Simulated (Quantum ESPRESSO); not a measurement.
A self-consistent single point of Mg3Sb2 (P-3m1, 5 atoms in the cell) with Quantum ESPRESSO.

Method: PBE, spin-orbit coupling, PseudoDojo fully relativistic norm-conserving (PBE) pseudopotentials (plane waves; Quantum ESPRESSO 7.5).

```
Mg3Sb2
1.0
    4.56000     0.00000     0.00000
   -2.28000     3.94908     0.00000
    0.00000     0.00000     7.23000
Mg Sb
3 2
Direct
  0.00000   0.00000   0.00000
  0.33333   0.66667   0.63400
  0.66667   0.33333   0.36600
  0.33333   0.66667   0.22800
  0.66667   0.33333   0.77200
```

Reference input (self-consistent single point, DFT, PBE, plane waves, GBRV 1.5 ultrasoft (PBE) pseudopotentials): ecutwfc = 40 Ry; ecutrho = 200 Ry; occupations = smearing; smearing = fermi-dirac; degauss = 0.00147 Ry; potentials = {Mg: mg_pbe_v1.4.uspp.F.UPF, Sb: sb_pbe_v1.4.uspp.F.UPF}; K_POINTS = automatic 5 5 3 0 0 0; conv_thr = 1e-10 Ry. This run's input differs from it in these lines:

```diff
@@ -15,4 +15,3 @@
  ntyp = 2
- ecutwfc = 40
- ecutrho = 200
+ ecutwfc = 85
  occupations = 'smearing'
@@ -20,2 +19,4 @@
  degauss = 0.00147
+ noncolin = .true.
+ lspinorb = .true.
 /
@@ -25,4 +26,4 @@
 ATOMIC_SPECIES
-Mg    24.3050  mg_pbe_v1.4.uspp.F.UPF
-Sb   121.7600  sb_pbe_v1.4.uspp.F.UPF
+Mg    24.3050  Mg.upf
+Sb   121.7600  Sb.upf
 ATOMIC_POSITIONS {crystal}
```

Output, abridged:

```
     Self-consistent Calculation

     iteration #  1     ecut=    85.00 Ry     beta= 0.70

---- Real-time Memory Report at c_bands before calling an iterative solver
           492 MiB given to the printing process from OS
           470 MiB allocation reported by mallinfo(arena+hblkhd)
------------------

     Threshold (ethr) on eigenvalues was too large:
     Diagonalizing with lowered threshold

---- Real-time Memory Report at c_bands before calling an iterative solver
           587 MiB given to the printing process from OS
           487 MiB allocation reported by mallinfo(arena+hblkhd)
------------------

   [... lines left out ...]

---- Real-time Memory Report at c_bands before calling an iterative solver
           725 MiB given to the printing process from OS
           674 MiB allocation reported by mallinfo(arena+hblkhd)
------------------

     total energy              =    -720.05074522 Ry
     estimated scf accuracy    <          2.1E-09 Ry

     iteration # 11     ecut=    85.00 Ry     beta= 0.70

---- Real-time Memory Report at c_bands before calling an iterative solver
           736 MiB given to the printing process from OS
           674 MiB allocation reported by mallinfo(arena+hblkhd)
------------------
     End of self-consistent calculation

   [... 6 lines left out ...]

   [... 6 lines left out ...]

   [... 6 lines left out ...]

   [... 6 lines left out ...]

     the Fermi energy is     7.6892 ev

!    total energy              =    -720.05074522 Ry
     estimated scf accuracy    <          7.7E-11 Ry
     smearing contrib. (-TS)   =      -0.00011160 Ry
     internal energy E=F+TS    =    -720.05063362 Ry

     convergence has been achieved in  11 iterations

     Forces acting on atoms (cartesian axes, Ry/au):

     atom    1 type  1   force =     0.00000000   -0.00000000    0.00000000
     atom    2 type  1   force =    -0.00000000   -0.00000000   -0.00157528
     atom    3 type  1   force =     0.00000000    0.00000000    0.00157528
     atom    4 type  2   force =    -0.00000000   -0.00000000   -0.00536997
   [... lines left out ...]

     Total force =     0.007914     Total SCF correction =     0.000091

          total   stress  (Ry/bohr**3)                   (kbar)     P=       11.84
   0.00009221   0.00000000   0.00000000           13.56        0.00        0.00
   0.00000000   0.00009221   0.00000000            0.00       13.56        0.00
   0.00000000   0.00000000   0.00005705            0.00        0.00        8.39

   JOB DONE.
```

The run converged in 11 iterations. Against the reference run the pressure goes from 1.08 to 1.18 GPa and the largest force goes from 0.124 to 0.138 eV/Å.

The starting cell has typed, rounded lattice constants, without a prior relaxation at this level. The run gives no clean gap (levels at the Fermi energy touch, overlap or are partly filled at this smearing), which alone does not show that the compound is a metal.

Cost on one core of a shared machine: roughly 10 min.
